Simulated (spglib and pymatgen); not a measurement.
## KNbF₆ structure problem

Space group P-4c2 (No. 116); a = 5.3531 Å, b = 5.3531 Å, c = 10.0604 Å, α = 90.00°, β = 90.00°, γ = 90.00°

```
atom  site  symmetry       x       y       z
----  ----  --------  ------  ------  ------
K       2d      -4..  0.5000  0.5000  0.5000
Nb      2a      2.22  0.0000  0.0000  0.2500
F       4f       ..2  0.2577  0.2577  0.7500
F       8j         1  0.1917  0.1714  0.1142
```

Task: List the strongest reflections for Fe Kα radiation (λ = 1.93735 Å).

Result: Simulated powder pattern, Fe Kα, λ = 1.93735 Å (kinematic, ideal powder, no thermal factors, no anomalous dispersion; the 30 strongest lines at most, above 1 %, up to 2θ = 90°):

```csv
2θ (°),d (Å),I/Imax (%),hkl
20.85,5.353,55,(100)
22.21,5.030,23,(002)
29.65,3.785,73,(110)
30.64,3.666,100,(102)
37.36,3.025,9.5,(112)
42.44,2.677,2.4,(200)
45.31,2.515,5.0,(004)
45.40,2.510,18,(113)
47.74,2.394,2.2,(210)
49.16,2.329,5.0,(211)
53.25,2.162,50,(212)
55.09,2.095,17,(114)
59.62,1.948,2.8,(213)
61.57,1.893,17,(220)
63.81,1.833,15,(204)
66.08,1.777,2.5,(115)
66.30,1.771,5.3,(222)
67.92,1.734,7.6,(214)
69.81,1.693,6.5,(310)
70.34,1.682,12,(302)
70.58,1.677,2.0,(006)
74.28,1.604,3.7,(312)
74.51,1.600,9.9,(106)
79.66,1.512,8.0,(224)
79.73,1.511,1.8,(313)
81.45,1.485,3.5,(320)
83.46,1.455,5.5,(304)
85.73,1.424,10,(322)
87.22,1.404,16,(314)
89.71,1.373,10,(216)
```

Coordinates from mp-1188228 of the Materials Project (computed, not measured). Worked out with spglib and pymatgen to 0.01 Å.
